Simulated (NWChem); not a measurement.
```tsv
	SMILES	formula	geometry optimised at
A	C1=CCO1	C3H4O	PBE-D3(BJ)/def2-SVP
B	CC(=C)Br	C3H5Br	PBE0/def2-SVP
C	[GeH3][SiH](O)O	GeSiH6O2	PBE-D3(BJ)/def2-SVP
D	[CH3][Al]([SiH3])[Cl]	CH6AlClSi	PBE-D3(BJ)/def2-SVP
```

Question: Rank by dipole moment, lowest first, as NWChem gives it at PBE/6-31G*. Flexible species stand in one conformer each, which need not be the lowest.

Answer: A (1.13 D), B (1.70 D), D (2.12 D), C (3.03 D)
